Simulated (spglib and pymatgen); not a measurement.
Space group Pnma (No. 62); a = 10.868 Å, b = 3.875 Å, c = 11.499 Å, α = β = γ = 90.00°

| atom | site | symmetry | x | y | z |
|---|---|---|---|---|---|
| Pr | 4c | .m. | 0.1375 | 0.2500 | 0.0572 |
| Pr | 4c | .m. | 0.1021 | 0.2500 | 0.7184 |
| Ti | 4c | .m. | 0.1865 | 0.2500 | 0.3744 |
| O | 4c | .m. | 0.2235 | 0.2500 | 0.5346 |
| O | 4c | .m. | 0.0094 | 0.7500 | 0.1033 |
| O | 4c | .m. | 0.2372 | 0.7500 | 0.3772 |
| O | 4c | .m. | 0.0272 | 0.2500 | 0.3379 |
| O | 4c | .m. | 0.2712 | 0.2500 | 0.2294 |

Q: Expand the sites to the full conventional cell.

A: 32 atoms, in fractional coordinates:

```csv
atom,x,y,z
Pr,0.1375,0.2500,0.0572
Pr,0.3625,0.7500,0.5572
Pr,0.6375,0.2500,0.4428
Pr,0.8625,0.7500,0.9428
Pr,0.1021,0.2500,0.7184
Pr,0.3979,0.7500,0.2184
Pr,0.6021,0.2500,0.7816
Pr,0.8979,0.7500,0.2816
Ti,0.1865,0.2500,0.3744
Ti,0.3135,0.7500,0.8744
Ti,0.6865,0.2500,0.1256
Ti,0.8135,0.7500,0.6256
O,0.2235,0.2500,0.5346
O,0.2765,0.7500,0.0346
O,0.7235,0.2500,0.9654
O,0.7765,0.7500,0.4654
O,0.0094,0.7500,0.1033
O,0.4906,0.2500,0.6033
O,0.5094,0.7500,0.3967
O,0.9906,0.2500,0.8967
O,0.2372,0.7500,0.3772
O,0.2628,0.2500,0.8772
O,0.7372,0.7500,0.1228
O,0.7628,0.2500,0.6228
O,0.0272,0.2500,0.3379
O,0.4728,0.7500,0.8379
O,0.5272,0.2500,0.1621
O,0.9728,0.7500,0.6621
O,0.2288,0.7500,0.7294
O,0.2712,0.2500,0.2294
O,0.7288,0.7500,0.7706
O,0.7712,0.2500,0.2706
```

Coordinates from mp-1195324 of the Materials Project (computed, not measured). Worked out with spglib and pymatgen to 0.01 Å.
